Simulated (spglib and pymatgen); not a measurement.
## LiNb(OF)₂ structure problem

An unreduced description of a crystal follows.

```
CELL_PARAMETERS angstrom
      6.23310     5.11491     7.31480
     -7.85124     5.11491     0.00000
      0.00000    -5.11491     0.00000
ATOMIC_POSITIONS crystal
  F  0.62310 0.27846 0.91545
  F  0.73140 0.47271 0.71772
  F  0.91634 0.28675 0.84248
  F  0.12310 0.77846 0.54067
  F  0.02464 0.48100 0.64475
  F  0.52464 0.98100 0.01953
  F  0.41634 0.78675 0.21670
  F  0.23140 0.97271 0.34350
  Li 0.96980 0.65373 0.93141
  Li 0.46980 0.15373 0.96865
  Li 0.67794 0.10573 0.62879
  Li 0.17794 0.60573 0.59155
  Nb 0.49719 0.72119 0.55821
  Nb 0.15055 0.03827 0.00199
  Nb 0.65055 0.53827 0.02865
  Nb 0.99719 0.22119 0.53155
  O  0.02136 0.03621 0.57399
  O  0.76087 0.01827 0.96840
  O  0.38687 0.24119 0.31732
  O  0.52136 0.53621 0.19415
  O  0.12638 0.22325 0.36605
  O  0.88687 0.74119 0.59180
  O  0.62638 0.72325 0.98621
  O  0.26087 0.51827 0.24288
```

Question: Reduce this cell to its standard setting and name the space group.

Answer: Monoclinic, point group 2/m, Pearson symbol mP24; the primitive cell holds 24 atoms. Sites, in one of the equivalent choices of origin:

Space group P2₁/c (No. 14); a = 7.851 Å, b = 5.115 Å, c = 7.492 Å, α = 90.00°, β = 102.47°, γ = 90.00°

```tsv
atom	site	symmetry	x	y	z
Li	4e	1	0.3719	0.2314	0.1459
Nb	4e	1	0.1681	0.7367	0.3267
O	4e	1	0.0410	0.4399	0.1975
O	4e	1	0.2015	0.8872	0.0630
F	4e	1	0.3145	0.0629	0.4075
F	4e	1	0.5995	0.0626	0.2008
```

The structure is the DFT-relaxed one (GGA, GGA+U or r2SCAN) of Materials Project entry mp-769319. Worked out with spglib and pymatgen to 0.01 Å.
